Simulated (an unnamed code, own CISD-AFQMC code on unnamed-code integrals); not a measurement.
H2B2Cl, SMILES `B[B-]Cl` (lower singlet) (charge -1, multiplicity 1). This singlet lies 0.53 eV below the relaxed triplet at the level frozen-core CCSD(T)/aug-cc-pVTZ // B3LYP-D3(BJ)/def2-TZVPD (unnamed code).

Cartesian coordinates (Å):
```xyz
5

B     -0.7094     0.0231     0.0060
B      0.8070    -0.0266    -0.0072
Cl     2.5669    -0.0838    -0.0237
H     -1.3669    -0.9920    -0.0332
H     -1.2976     1.0793     0.0581
```
Charge -1, spin multiplicity 1.

Frozen-core energies in aug-cc-pVDZ from the unnamed code at a geometry from B3LYP-D3(BJ)/def2-TZVPD; the HF reference has <S^2> = 0.00 and the T1 diagnostic is 0.017.

| level | energy (Ha) | difference from CCSDT(Q) (mHa) |
|---|---|---|
| HF | -509.99935 | 389.27 |
| MP2 | -510.33554 | 53.09 |
| CCSD | -510.37159 | 17.03 |
| CCSD(T) | -510.38634 | 2.28 |
| CCSDT | -510.38757 | 1.05 |
| phaseless AFQMC, CISD trial (own CISD-AFQMC code on the unnamed code integrals; ±0.39 mHa) | -510.38847 | 0.16 |
| CCSDT(Q) | -510.38862 | 0.00 |
